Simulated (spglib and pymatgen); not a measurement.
```
CELL_PARAMETERS angstrom
      0.00000     3.14133     3.14133
      3.14133     0.00000     3.14133
      3.14133     3.14133     0.00000
ATOMIC_POSITIONS crystal
  Sm 0.00000 0.00000 0.00000
  Te 0.50000 0.50000 0.50000
```

### Question
Compute the reciprocal basis b1, b2, b3 (a_i·b_j = 2π δ_ij).

### Answer
rows in 1/Å:
```
-1.0001   1.0001   1.0001
 1.0001  -1.0001   1.0001
 1.0001   1.0001  -1.0001
```

Zone volume 4.001 Å⁻³.

### Question
How many irreducible k-points remain of a Γ-centred 12×12×12 mesh, with time reversal?

### Answer
72 of 1728.

### Question
Which high-symmetry points and path would a band plot use?

### Answer
Several could match; the one computed here: the path of Hinuma et al. (seekpath, lattice type cF2): Γ–X, X–U, K–Γ, Γ–L, L–W, W–X.

```json
[
 {"point": "Γ", "k1": "0.0000", "k2": "0.0000", "k3": "0.0000"},
 {"point": "X", "k1": "0.5000", "k2": "0.0000", "k3": "0.5000"},
 {"point": "U", "k1": "0.6250", "k2": "0.2500", "k3": "0.6250"},
 {"point": "K", "k1": "0.3750", "k2": "0.3750", "k3": "0.7500"},
 {"point": "L", "k1": "0.5000", "k2": "0.5000", "k3": "0.5000"},
 {"point": "W", "k1": "0.5000", "k2": "0.2500", "k3": "0.7500"}
]
```

Coordinates from mp-342 of the Materials Project (computed, not measured). Worked out with spglib and pymatgen to 0.01 Å.
